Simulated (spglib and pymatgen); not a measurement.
## Ti5Sb3 structure problem

```cif
data_Sb12Ti20
_chemical_formula_sum 'Ti20 Sb12'
_space_group_name_H-M_alt 'Pnma'
_space_group_IT_number 62
_space_group_name_Hall '-P 2ac 2n'
_cell_length_a 10.20755
_cell_length_b 8.33713
_cell_length_c 7.19325
_cell_angle_alpha 90.000
_cell_angle_beta 90.000
_cell_angle_gamma 90.000
loop_
_space_group_symop_operation_xyz
  'x, y, z'
  '-x, -y, -z'
  '-x+1/2, -y, z+1/2'
  'x+1/2, y, -z+1/2'
  'x+1/2, -y+1/2, -z+1/2'
  '-x+1/2, y+1/2, z+1/2'
  '-x, y+1/2, -z'
  'x, -y+1/2, z'
loop_
_atom_site_label
_atom_site_type_symbol
_atom_site_symmetry_multiplicity
_atom_site_Wyckoff_symbol
_atom_site_fract_x
_atom_site_fract_y
_atom_site_fract_z
_atom_site_occupancy
Ti1 Ti 8 d 0.44475 0.06262 0.29390 1
Ti2 Ti 4 c 0.23462 0.75000 0.18129 1
Ti3 Ti 4 c 0.00449 0.75000 0.47812 1
Ti4 Ti 4 c 0.21775 0.25000 0.17508 1
Sb1 Sb 8 d 0.17771 0.00827 0.43504 1
Sb2 Sb 4 c 0.02638 0.25000 0.91053 1
```

Compute the powder pattern for Cu Kα radiation (λ = 1.54184 Å).

Simulated powder pattern, Cu Kα, λ = 1.54184 Å (kinematic, ideal powder, no thermal factors, no anomalous dispersion; the 30 strongest lines at most, above 1 %, up to 2θ = 90°):

```json
[
 {"2θ (°)": "24.75", "I/Imax (%)": "13", "hkl": "(002)"},
 {"2θ (°)": "26.21", "I/Imax (%)": "57", "hkl": "(121)"},
 {"2θ (°)": "26.27", "I/Imax (%)": "21", "hkl": "(102)"},
 {"2θ (°)": "27.63", "I/Imax (%)": "36", "hkl": "(220)"},
 {"2θ (°)": "28.41", "I/Imax (%)": "14", "hkl": "(112)"},
 {"2θ (°)": "29.03", "I/Imax (%)": "74", "hkl": "(301)"},
 {"2θ (°)": "34.08", "I/Imax (%)": "75", "hkl": "(122)"},
 {"2θ (°)": "34.60", "I/Imax (%)": "21", "hkl": "(031)"},
 {"2θ (°)": "35.17", "I/Imax (%)": "11", "hkl": "(400)"},
 {"2θ (°)": "36.30", "I/Imax (%)": "50", "hkl": "(321)"},
 {"2θ (°)": "37.39", "I/Imax (%)": "41", "hkl": "(401)"},
 {"2θ (°)": "37.43", "I/Imax (%)": "100", "hkl": "(222)"},
 {"2θ (°)": "38.57", "I/Imax (%)": "16", "hkl": "(103)"},
 {"2θ (°)": "38.97", "I/Imax (%)": "15", "hkl": "(231)"},
 {"2θ (°)": "39.09", "I/Imax (%)": "11", "hkl": "(013)"},
 {"2θ (°)": "41.49", "I/Imax (%)": "30", "hkl": "(420)"},
 {"2θ (°)": "41.62", "I/Imax (%)": "13", "hkl": "(203)"},
 {"2θ (°)": "42.03", "I/Imax (%)": "12", "hkl": "(132)"},
 {"2θ (°)": "42.52", "I/Imax (%)": "12", "hkl": "(322)"},
 {"2θ (°)": "43.07", "I/Imax (%)": "21", "hkl": "(213)"},
 {"2θ (°)": "43.42", "I/Imax (%)": "46", "hkl": "(040)"},
 {"2θ (°)": "47.22", "I/Imax (%)": "37", "hkl": "(223)"},
 {"2θ (°)": "51.43", "I/Imax (%)": "23", "hkl": "(521)"},
 {"2θ (°)": "51.61", "I/Imax (%)": "19", "hkl": "(104)"},
 {"2θ (°)": "53.08", "I/Imax (%)": "24", "hkl": "(341)"},
 {"2θ (°)": "58.61", "I/Imax (%)": "12", "hkl": "(441)+(620)"},
 {"2θ (°)": "60.17", "I/Imax (%)": "12", "hkl": "(602)"},
 {"2θ (°)": "69.67", "I/Imax (%)": "17", "hkl": "(144)"},
 {"2θ (°)": "70.30", "I/Imax (%)": "14", "hkl": "(443)"},
 {"2θ (°)": "73.81", "I/Imax (%)": "18", "hkl": "(524)"}
]
```

Coordinates from mp-22033 of the Materials Project (computed, not measured). By spglib and pymatgen, symprec 0.01 Å.
